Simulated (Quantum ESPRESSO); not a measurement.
Troubleshooting Quantum ESPRESSO: a failed run on Sr2H5Rh (I4mm, 8 atoms in the cell). The aim is a self-consistent single point with DFT, PBEsol, plane waves, PseudoDojo standard norm-conserving (PBESOL) pseudopotentials.

Cell that was meant: a = 5.4112 Å, b = 5.4112 Å, c = 5.4112 Å, α = 88.43°, β = 59.09°, γ = 59.09°.

Part of the input:

```fortran
&control
  calculation = 'sfc'
  prefix = 'pwscf'
  outdir = './tmp'
  pseudo_dir = './'
```

Output (repeated stretches shortened):

```
     This program is part of the open-source Quantum ESPRESSO suite
     for quantum simulation of materials; please cite

 %%%%%%%%%%%%%%%%%%%%%%%%%%%%%%%%%%%%%%%%%%%%%%%%%%%%%%%%%%%%%%%%%%%%%%%%%%%%%%
     Error in routine  control_checkin (1):
      calculation "sfc" not allowed
 %%%%%%%%%%%%%%%%%%%%%%%%%%%%%%%%%%%%%%%%%%%%%%%%%%%%%%%%%%%%%%%%%%%%%%%%%%%%%%

     stopping ...
```

### Question
Read the log: what does the program object to, and what is the fix?

### Answer
The fault is a value that the program does not know. The key takes a closed list of words, and names differ between codes. To fix it, use one of the words that the key accepts. The program stopped before any SCF iteration.

The sound input it was made from differs as follows (other fixes are possible):
```diff
-  calculation = 'sfc'
+  calculation = 'scf'
```

With that input, the run converged in 10 iterations: free energy E − TS -5133.8724 eV; top of the valence band (on the code's own zero) 7.74 eV; gap on the k-point mesh 0.57 eV; pressure -1.44 GPa; largest force (vector length) 0.196 eV/Å (DFT, PBEsol, plane waves, PseudoDojo standard norm-conserving (PBESOL) pseudopotentials).

On the sound input: the starting cell comes from a database of computed structures (which also holds hypothetical and non-ambient phases and stackings), without a prior relaxation at this level.
